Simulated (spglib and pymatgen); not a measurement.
## Ti$_{3}$GeC$_{2}$ structure problem

```
CELL_PARAMETERS angstrom
      3.09232     0.00000     0.00000
     -1.54616     2.67803     0.00000
      0.00000     0.00000    17.81361
ATOMIC_POSITIONS crystal
  Ti 0.66667 0.33333 0.86700
  Ti 0.33333 0.66667 0.13300
  Ti 0.33333 0.66667 0.36700
  Ti 0.66667 0.33333 0.63300
  Ti 0.00000 0.00000 0.00000
  Ti 0.00000 0.00000 0.50000
  Ge 0.00000 0.00000 0.75000
  Ge 0.00000 0.00000 0.25000
  C  0.66667 0.33333 0.42798
  C  0.33333 0.66667 0.57202
  C  0.33333 0.66667 0.92798
  C  0.66667 0.33333 0.07202
```

Problem. Give it as an XYZ file.

Solution. 
```xyz
12
Lattice="3.0923 0.0000 0.0000 -1.5462 2.6780 0.0000 0.0000 0.0000 17.8136" Properties=species:S:1:pos:R:3 pbc="T T T"
Ti     1.5462     0.8927    15.4444
Ti     0.0000     1.7854     2.3692
Ti     0.0000     1.7854     6.5376
Ti     1.5462     0.8927    11.2760
Ti     0.0000     0.0000     0.0000
Ti     0.0000     0.0000     8.9068
Ge     0.0000     0.0000    13.3602
Ge     0.0000     0.0000     4.4534
C      1.5462     0.8927     7.6239
C      0.0000     1.7854    10.1897
C      0.0000     1.7854    16.5307
C      1.5462     0.8927     1.2829
```

Coordinates from mp-1095505 of the Materials Project (computed, not measured). Worked out with spglib and pymatgen to 0.01 Å.
